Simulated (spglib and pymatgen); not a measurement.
Space group Cmcm (No. 63); a = 4.422 Å, b = 10.062 Å, c = 8.213 Å, α = β = γ = 90.00°

| atom | site | symmetry | x | y | z |
|---|---|---|---|---|---|
| Ce | 4c | m2m | 0.0000 | 0.0658 | 0.2500 |
| In | 8f | m.. | 0.0000 | 0.3566 | 0.0503 |
| Rh | 4c | m2m | 0.0000 | 0.2138 | 0.7500 |

### Question
Do the factor-group analysis of the Γ-point phonons.

### Answer
Point group mmm, 8 atoms in the primitive cell, 24 modes. Γ = 4Ag + 3B1g + B2g + 4B3g + Au + 4B1u + 4B2u + 3B3u. Acoustic: B1u + B2u + B3u. IR active: 3B1u + 3B2u + 2B3u. Raman active: 4Ag + 3B1g + B2g + 4B3g. Silent: Au. (Labels as in phonopy's character tables, standard setting.)

Coordinates from mp-1206576 of the Materials Project (computed, not measured). (spglib and pymatgen; tolerance 0.01 Å.)
